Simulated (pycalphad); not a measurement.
**Effect of Mg content in Al-Li-Mg**

Computed with pycalphad from the COST 507 light-alloy database (1999), at 1 atm. The data set is of 1999 and partly superseded. Phase fractions are per mole of atoms. Diffusion is slow at the low end, where real alloys seldom reach equilibrium.

Q: One of these alloys has its liquidus at 659 °C, its solidus at 654 °C, and holds FCC_A1 0.96, ALLI 0.04 at 147 °C. Which?
(A) Al-2.95Li-0.39Mg (at.%)
(B) Al-2.95Li-1.56Mg (at.%)
(C) Al-2.95Li-2.34Mg (at.%)
(D) Al-2.95Li-4.68Mg (at.%)

A: A, Al-2.95Li-0.39Mg (at.%). The others: Al-2.95Li-1.56Mg (at.%), liquidus 653, solidus 635; Al-2.95Li-2.34Mg (at.%), liquidus 650, solidus 622; Al-2.95Li-4.68Mg (at.%), liquidus 638, solidus 583

Database names, with the compositions (at.%) that they take in these runs: ALLI: Al 52 Li 47. FCC_A1 is fcc.
